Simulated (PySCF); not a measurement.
Gas-phase reaction: N2 + 2 H + SiH4 ⇌ SiH2(NH2)2

Method: PySCF energies plus ideal-gas RRHO corrections (1 bar). † marks an energy on the PBE0/def2-TZVP geometry and frequencies; other levels use their own. 6-31G* has spherical d functions here. Open shells (unrestricted): H (multiplicity 2); the rest are closed-shell singlets. No R ln 2 is added for the mirror-image form of SiH2(NH2)2. SiH2(NH2)2: computed as isolated molecules; such fragments, hydroxides, amides, oligomers or adducts are transient or little studied in the gas. The harmonic model lacks anharmonicity and excited electronic states, which grow with temperature; levels with a mode under 35 cm⁻¹ are left out. Internal rotation in SiH2(NH2)2 is treated as a harmonic vibration of one conformer, which makes the entropy rough.

ΔH° and ΔS° at 298 K: BLYP/def2-TZVP† -566 kJ, -336 J/K; HF/6-31G* -411 kJ, -338 J/K; HF/def2-TZVP† -452 kJ, -336 J/K.

With the heat capacities included, give log10 K (1 bar) at 500, 600, 1600, 1800, 2500 K from BLYP/def2-TZVP†, HF/6-31G*, HF/def2-TZVP†.


| T (K) | BLYP/def2-TZVP† | HF/6-31G* | HF/def2-TZVP† |
|---|---|---|---|
| 500 | 41.4 | 25.2 | 29.6 |
| 600 | 31.5 | 17.9 | 21.7 |
| 1600 | 0.4 | -4.8 | -3.2 |
| 1800 | -1.6 | -6.3 | -4.9 |
| 2500 | -6.2 | -9.6 | -8.6 |
